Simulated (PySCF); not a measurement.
Gas-phase reaction: 4 Se(CH3)2 + 3 C2H2 (acetylene) → 2 CSe2 + 3 C4H10 (n-butane)

Computed with PySCF and rigid-rotor harmonic-oscillator thermochemistry at 1 bar. † marks an energy on the PBE0/def2-TZVP geometry and frequencies; other levels use their own. MP2 freezes the core. 6-31G* has spherical d functions here. All species are closed-shell singlets. Se: all electrons, no relativistic terms. MP2 isn't extrapolated to the basis-set limit.

PBE0/def2-TZVP gives ΔH°(298 K) = -663 kJ.

What do BLYP/def2-TZVP†, MP2/def2-TZVPP†, HF/6-31G* give?

BLYP/def2-TZVP†: -588 kJ; MP2/def2-TZVPP†: -650 kJ; HF/6-31G*: -564 kJ. For scale, ΔH°(298 K) is -663 kJ at this level, -571 kJ at ωB97M-V/def2-TZVP†, and runs from -791 to -465 kJ over the 18 levels computed († marks an energy on the PBE0/def2-TZVP geometry).
